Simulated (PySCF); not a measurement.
Gas-phase reaction: PbCl4 + 2 HBr → PbBr2 + 2 H + 2 Cl2

Computed with PySCF and rigid-rotor harmonic-oscillator thermochemistry at 1 bar. 'Table' is the NASA 1993 thermochemical table (part measured, part estimated). The levels and the table disagree on Pb(II) against Pb(IV) halides; the missing spin-orbit coupling or old entries may matter. † marks an energy on the PBE0/def2-TZVP geometry and frequencies; other levels use their own. Open shells (unrestricted): H (multiplicity 2); the rest are closed-shell singlets. Pb: scalar-relativistic def2 core potential, no spin-orbit coupling. Br: all electrons, no relativistic terms. For this reaction the table lies outside the span of B3LYP, CCSD(T), M06-2X, MP2, PBE0, r2SCAN, ωB97M-V, ωB97X-V in their largest bases here; which side is off was not settled. The harmonic model lacks anharmonicity and excited electronic states, which grow with temperature; levels with a mode under 35 cm⁻¹ are left out. Soft modes under 120 cm⁻¹ make the harmonic entropy rough for PbCl4, PbBr2. The table's entry may be an old estimate for PbCl4, PbBr2 (not checked at source).

log10 K (1 bar standard state):

| T (K) | table | BLYP/def2-TZVP† | PBE/def2-SVP | PBE0/def2-QZVP† |
|---|---|---|---|---|
| 500 | -87.6 | -54.9 | -59.7 | -57.4 |
| 1200 | -29.1 | -15.6 | -17.6 | -16.7 |
| 1600 | -18.6 | -8.6 | -10.1 | -9.4 |
| 2000 | -12.4 | -4.4 | -5.6 | -5.0 |
| 2500 | -7.4 | -1.0 | -2.0 | -1.5 |
Ten kJ in ΔG° is worth 1.04 decades in K at 500 K and 0.21 at 2500 K.
